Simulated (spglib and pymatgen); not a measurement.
## La$_{3}$(Al$_{2}$Si$_{3}$)$_{2}$: one structure

This cell was written in a non-standard basis with a shifted origin.

```xyz
13
Lattice="4.1888 0.0000 0.0000 -6.2832 3.6276 0.0000 4.1888 0.0000 18.5684" Properties=species:S:1:pos:R:3 pbc="T T T"
Al    -1.0682     1.1135     0.5574
Al     3.1206     1.1135     7.6396
Al    -1.0682     3.5319    17.2673
Al    -1.0682     3.5319     5.7811
La    -3.1626     2.3227     3.1692
La     1.0262     2.3227    10.3478
La     1.0262     2.3227    14.5591
Si     3.1206     1.1135     5.1072
Si    -5.2570     3.5319     1.2313
Si    -1.0682     3.5319     8.3205
Si     3.1206     1.1135    16.5864
Si     3.1206     1.1135    12.3964
Si    -1.0682     3.5319    12.5104
```

### Question
What is the symmetry of this crystal? Give space group, standard cell and sites.

### Answer
Trigonal, point group -3m, Pearson symbol hP13; the primitive cell holds 13 atoms. Sites, in one of the equivalent choices of origin:

Space group P-3m1 (No. 164); a = 4.189 Å, b = 4.189 Å, c = 18.568 Å, α = 90.00°, β = 90.00°, γ = 120.00°

```csv
atom,site,symmetry,x,y,z
La,2c,3m.,0.0000,0.0000,0.1134
La,1b,-3m.,0.0000,0.0000,0.5000
Al,2d,3m.,0.6667,0.3333,0.2593
Al,2d,3m.,0.3333,0.6667,0.3593
Si,2d,3m.,0.6667,0.3333,0.3956
Si,2d,3m.,0.6667,0.3333,0.0031
Si,2d,3m.,0.3333,0.6667,0.2226
```

The structure is the DFT-relaxed one (GGA, GGA+U or r2SCAN) of Materials Project entry mp-1211155. By spglib and pymatgen, symprec 0.01 Å.
